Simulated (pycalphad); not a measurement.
Computed with pycalphad from the COST 507 light-alloy database (1999), at 1 atm. These are 1990s assessments: newer ones move some temperatures and phases.

# Al-0.3Sn-1.53Zn (at.%): equilibrium cooling sequence

| T (K) | phases above | phases below |
|---|---|---|
| 925.6 | liquid | fcc + liquid |
| 491.9 | fcc + liquid | bct (Sn) + fcc + liquid |
| 491.8 | bct (Sn) + fcc + liquid | bct (Sn) + fcc |

Changes were sought between steps of 40 K, so a narrower field can be missed.
